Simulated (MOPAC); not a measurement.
Job for MOPAC: AM1 on C2H6Ge (SMILES [CH3][Ge][CH3]), a point of a torsion scan.

```
AM1 1SCF PRECISE CHARGE=0 THREADS=1
C2H6Ge

C      1.49811013 1    -0.03304943 1     0.07640249 1
Ge     0.00946092 1     0.20673974 1    -1.29197426 1
C     -1.50297860 1     0.22366546 1     0.06443193 1
H      2.04005455 1    -0.95769425 1    -0.12612587 1
H      2.22350805 1     0.77622041 1    -0.01495958 1
H      1.15168627 1    -0.06283248 1     1.10720078 1
H     -1.49832682 1    -0.69804329 1     0.64578833 1
H     -2.48499308 1     0.32682672 1    -0.39573936 1
H     -1.36971916 1     1.05113234 1     0.76112169 1
```

Program output:

```
*******************************************************************************
 **                                                                           **
 **                              MOPAC v23.2.5                                **
 **                                                                           **
 *******************************************************************************
 ** MOPAC's Digital Object Identifier: https://doi.org/10.5281/zenodo.6511958 **
 **                                                                           **
 ** Please cite the open-source release paper for use of this MOPAC version:  **
 ** J. E. Moussa and J. J. P. Stewart (2026)                                  **
 ** MOPAC: An open-source semiempirical molecular orbital program             **
 ** J. Open Source Softw., 11(119), 8025, https://doi.org/10.21105/joss.08025 **
 *******************************************************************************

                              AM1 CALCULATION RESULTS

 *******************************************************************************
 *  AM1        - The AM1 Hamiltonian to be used
 *
 *
 *
 *                 CHARGE ON SYSTEM = 0
 *
 *
 *
 *  PRECISE    - TIGHTER CRITERIA TO BE USED
 *  1SCF       - DO 1 SCF AND THEN STOP
 *  THREADS=1  - MULTI-THREADING NOT USED
 *  T=         - A TIME OF 172800.0 SECONDS REQUESTED
 *  DUMP=N     - RESTART FILE WRITTEN EVERY 7200.0 SECONDS REQUESTED
 *******************************************************************************
AM1 1SCF PRECISE CHARGE=0 THREADS=1
 C2H6Ge

   ATOM   CHEMICAL          X               Y               Z
  NUMBER   SYMBOL      (ANGSTROMS)     (ANGSTROMS)     (ANGSTROMS)

     1       C          1.49811013  *  -0.03304943  *   0.07640249  *
     2      Ge          0.00946092  *   0.20673974  *  -1.29197426  *
     3       C         -1.50297860  *   0.22366546  *   0.06443193  *
     4       H          2.04005455  *  -0.95769425  *  -0.12612587  *
     5       H          2.22350805  *   0.77622041  *  -0.01495958  *
     6       H          1.15168627  *  -0.06283248  *   1.10720078  *
     7       H         -1.49832682  *  -0.69804329  *   0.64578833  *
     8       H         -2.48499308  *   0.32682672  *  -0.39573936  *
     9       H         -1.36971916  *   1.05113234  *   0.76112169  *



          CARTESIAN COORDINATES

    NO.       ATOM           X           Y           Z

     1         C          1.4981     -0.0330      0.0764
     2        Ge          0.0095      0.2067     -1.2920
     3         C         -1.5030      0.2237      0.0644
     4         H          2.0401     -0.9577     -0.1261
     5         H          2.2235      0.7762     -0.0150
     6         H          1.1517     -0.0628      1.1072
     7         H         -1.4983     -0.6980      0.6458
     8         H         -2.4850      0.3268     -0.3957
     9         H         -1.3697      1.0511      0.7611

  H: (AM1): M.J.S. DEWAR ET AL, J. AM. CHEM. SOC. 107 3902-3909 (1985)
  C: (AM1): M.J.S. DEWAR ET AL, J. AM. CHEM. SOC. 107 3902-3909 (1985)
 Ge: (AM1): M.J.S.Dewar and C.Jie, Organometallics, 8, 1544, (1989)

           Empirical Formula: C2 H6 Ge  =     9 atoms



      MOLECULAR POINT GROUP   :   Cs


      RHF CALCULATION, NO. OF DOUBLY OCCUPIED LEVELS = 9


 -------------------------------------------------------------------------------
 AM1 1SCF PRECISE CHARGE=0 THREADS=1
 C2H6Ge



     1SCF WAS SPECIFIED, SO BFGS WAS NOT USED
     SCF FIELD WAS ACHIEVED


                              AM1 CALCULATION
                                                       MOPAC v23.2.5 Linux




          FINAL HEAT OF FORMATION =         38.60992 KCAL/MOL =     161.54392 KJ/MOL


          COSMO AREA              =        113.89 SQUARE ANGSTROMS
          COSMO VOLUME            =        103.95 CUBIC ANGSTROMS

          IONIZATION POTENTIAL    =          8.122641 EV
          HOMO LUMO ENERGIES (EV) =         -8.123 -1.379
          NO. OF FILLED LEVELS    =          9
          MOLECULAR WEIGHT        =        102.6594         POINT GROUP:  Cs

          MOLECULAR DIMENSIONS (Angstroms)

            Atom       Atom       Distance
            H     8    H     5     4.74520
            H     9    H     4     2.58892
            H     6   Ge     2     2.23257


          SCF CALCULATIONS        =          1





   ATOM   CHEMICAL          X               Y               Z
  NUMBER   SYMBOL      (ANGSTROMS)     (ANGSTROMS)     (ANGSTROMS)

     1       C          1.49811013  *  -0.03304943  *   0.07640249  *
     2      Ge          0.00946092  *   0.20673974  *  -1.29197426  *
     3       C         -1.50297860  *   0.22366546  *   0.06443193  *
     4       H          2.04005455  *  -0.95769425  *  -0.12612587  *
     5       H          2.22350805  *   0.77622041  *  -0.01495958  *
     6       H          1.15168627  *  -0.06283248  *   1.10720078  *
     7       H         -1.49832682  *  -0.69804329  *   0.64578833  *
     8       H         -2.48499308  *   0.32682672  *  -0.39573936  *
     9       H         -1.36971916  *   1.05113234  *   0.76112169  *

                             CARTESIAN COORDINATES

   1    C        1.498110130    -0.033049430     0.076402490
   2   Ge        0.009460920     0.206739740    -1.291974260
   3    C       -1.502978600     0.223665460     0.064431930
   4    H        2.040054550    -0.957694250    -0.126125870
   5    H        2.223508050     0.776220410    -0.014959580
   6    H        1.151686270    -0.062832480     1.107200780
   7    H       -1.498326820    -0.698043290     0.645788330
   8    H       -2.484993080     0.326826720    -0.395739360
   9    H       -1.369719160     1.051132340     0.761121690


           Empirical Formula: C2 H6 Ge  =     9 atoms



      MOLECULAR POINT GROUP   :   Cs


                  EIGENVALUES
 -29.77038 -27.35524 -13.74913 -13.58144 -13.26918 -13.17227 -11.70011 -10.73840
  -8.12264  -1.37883   0.98581   2.19140   4.57961   4.61938   4.69612   4.72846
   5.37175   5.42559


              NET ATOMIC CHARGES AND DIPOLE CONTRIBUTIONS

  ATOM NO.   TYPE          CHARGE      No. of ELECS.   s-Pop       p-Pop
    1          C          -0.542986        4.5430     1.28063     3.26235
    2         Ge           0.632927        3.3671     1.38337     1.98370
    3          C          -0.539364        4.5394     1.27963     3.25973
    4          H           0.075280        0.9247     0.92472
    5          H           0.075651        0.9243     0.92435
    6          H           0.074443        0.9256     0.92556
    7          H           0.072927        0.9271     0.92707
    8          H           0.078362        0.9216     0.92164
    9          H           0.072759        0.9272     0.92724
 DIPOLE           X         Y         Z       TOTAL
 POINT-CHG.     0.034     0.294    -3.606     3.618
 HYBRID        -0.016    -0.399     4.840     4.856
 SUM            0.018    -0.105     1.234     1.238


          ATOMIC ORBITAL ELECTRON POPULATIONS

     Atom    s        px        py        pz
    1  C   1.28063   1.13498   1.03543   1.09194
    2 Ge   1.38337   0.66078   0.04349   1.27943
    3  C   1.27963   1.12963   1.02470   1.10540
    4  H   0.92472
    5  H   0.92435
    6  H   0.92556
    7  H   0.92707
    8  H   0.92164
    9  H   0.92724

 **********************
 *                    *
 * JOB ENDED NORMALLY *
 *                    *
 **********************




 == MOPAC DONE ==
```

The run finished.

Cost: roughly 0.05 core-seconds.
